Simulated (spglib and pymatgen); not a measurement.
## Gd₂Co₂I: a form to analyse

A powder of Gd2Co2I is hexagonal.

Simulated powder pattern, Cu Kα, λ = 1.54184 Å (kinematic, ideal powder, no thermal factors, no anomalous dispersion; the 18 strongest lines at most, above 1 %, up to 2θ = 90°):

```
2θ (°)  I/Imax (%)
------  ----------
10.33          9.8
25.58           21
26.11           14
27.65          6.0
30.06           11
31.34          5.5
33.16          100
40.88           16
42.21          9.3
45.09           42
55.94          6.7
57.11           21
60.21           10
63.47           16
72.50          5.3
75.58           18
78.30          4.9
83.23          6.9
```

Q: Assign Miller indices and find the cell.

A: Centring P, a = b = 4.0210 Å, c = 17.1276 Å, α = β = 90.00°, γ = 120.00°. Lines: 10.33° (0002), 25.58° (1 0 -1 0), 26.11° (1 0 -1 1), 27.65° (1 0 -1 2), 30.06° (1 0 -1 3), 31.34° (0006), 33.16° (1 0 -1 4), 40.88° (1 0 -1 6), 42.21° (0008), 45.09° (1 1 -2 0), 55.94° (1 1 -2 6), 57.11° (2 0 -2 4), 60.21° (1 0 -1 10), 63.47° (1 1 -2 8), 72.50° (1 1 -2 10), 75.58° (2 1 -3 4), 78.30° (2 0 -2 10), 83.23° (3 0 -3 0). The structure behind the pattern has space group P6₃/mmc (No. 194); the lines alone need not fix it.

Coordinates from mp-1206201 of the Materials Project (computed, not measured). Analysis: spglib and pymatgen, 0.01 Å.
